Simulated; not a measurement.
Worked example: relaxation of cell and atoms of AlN (F-43m, 2 atoms in the cell).

Method: PBE (plane waves, PAW).

```yaml
crystal:
  lattice:
    - [0.00000, 2.17460, 2.17460]
    - [2.17460, 0.00000, 2.17460]
    - [2.17460, 2.17460, 0.00000]
  atoms:
    - { symbol: Al, position: [0.00000, 0.00000, 0.00000] }
    - { symbol: N, position: [0.75000, 0.75000, 0.75000] }
```

Reference input (self-consistent single point, DFT, PBE, plane waves, default PAW files): basis.ecutwfc = 420 eV; kpoints.mp_grid.grid = 9 9 9; hamiltonian.xc = pbe; hamiltonian.pseudopotentials = {kind: paw} (the program's default PAW files); scf.occupations.method = fixed. This run's input differs from it in these lines:

```diff
@@ -18,2 +18,4 @@
   occupations: { method: fixed }
+relax:
+  cell: {}
 output:
```

Output (repeated stretches shortened):

```
   [... SCF lines of the steps left out ...]
relax step   1: F+E_penalty+E_count = -924.19303543 eV  Δ(F+E_penalty+E_count) = +0.000e0 eV  max|allowed force component| = 1.989e-16 eV/Å  Δτ_max = 0.0000 Å  P = +7.660 GPa  Ω = 20.567 Å³  (6 SCF iters, dr2 threshold 1.00e-7 eV, accepted)
relax step   2: F+E_penalty+E_count = -924.20500988 eV  Δ(F+E_penalty+E_count) = -1.197e-2 eV  max|allowed force component| = 8.442e-17 eV/Å  Δτ_max = 0.0000 Å  P = +3.706 GPa  Ω = 20.939 Å³  energy of the carried Pulay correction = -1.156e-3 eV  (5 [...]
   [... lines left out ...]
relax step   6: F+E_penalty+E_count = -924.21094676 eV  Δ(F+E_penalty+E_count) = +5.895e-5 eV  max|allowed force component| = 1.573e-16 eV/Å  Δτ_max = 0.0000 Å  P = +0.006 GPa  Ω = 21.342 Å³  energy of the carried Pulay correction = -7.740e-5 eV  (3 [...]
relax step   7: F+E_penalty+E_count = -924.21097886 eV  Δ(F+E_penalty+E_count) = -3.211e-5 eV  max|allowed force component| = 1.503e-16 eV/Å  Δτ_max = 0.0000 Å  P = +0.006 GPa  Ω = 21.342 Å³  stress off target by 6.15e-3 GPa  SCF on the basis [...]
basis re-selected at this cell: Δ(F+E_penalty+E_count) = -3.211e-5 eV, ΔP = +0.000 GPa vs the last step
the relaxation is at rest under the 24 symmetry operations that the run kept from its start: a minimum is not shown …
Stability not checked: this state was not tested for a lower state beside it, because too few of the mixer's solves of this state at the end of the SCF gave a …
Free energy (F): -924.210979 eV
Internal energy: -924.210979 eV  (E = F + TS)
   [... lines left out ...]
Fermi energy:    6.721847 eV
   [... lines left out ...]
  cell:  # Å, volume = 21.3418 Å³
    - [8.152595252632941e-34, 2.2015763797375763, 2.2015763797375763]
    - [2.2015763797375763, -5.8596778378299316e-34, 2.2015763797375763]
    - [2.2015763797375763, 2.2015763797375763, 2.2674405546385374e-33]
  atoms:
    - { symbol: Al, position: [5.535289253776882e-34, 1.1070578507553765e-34, -8.044620382155736e-34] }
    - { symbol: N, position: [0.7499999999999999, 0.7499999999999999, 0.7499999999999999] }
```

The run converged. 

Summary of the result:
```
Property                                                                                                                 Value
------------------------------------------------  ----------------------------------------------------------------------------
Free energy E − TS (on the zero of these files)                                                                   -924.2110 eV
Top of the valence band (on the code's own zero)                                                                       6.72 eV
Gap on the k-point mesh                                                                                                3.49 eV
Pressure                                                                                                              0.01 GPa
Final cell                                        a = 3.1135 Å, b = 3.1135 Å, c = 3.1135 Å, α = 60.00°, β = 60.00°, γ = 60.00°
Final volume per atom                                                                                                 10.67 Å³
Relaxation steps                                                                                                             7
```

The starting cell comes from a database of computed structures (which also holds hypothetical and non-ambient phases and stackings), without a prior relaxation at this level. Its lattice was rescaled by a random factor within 2.5 % of one. The relaxation keeps the symmetry of its start, so its end need not be a minimum. The program's pressure includes its estimate of the finite-basis (Pulay) stress.

Keys are those of the program.
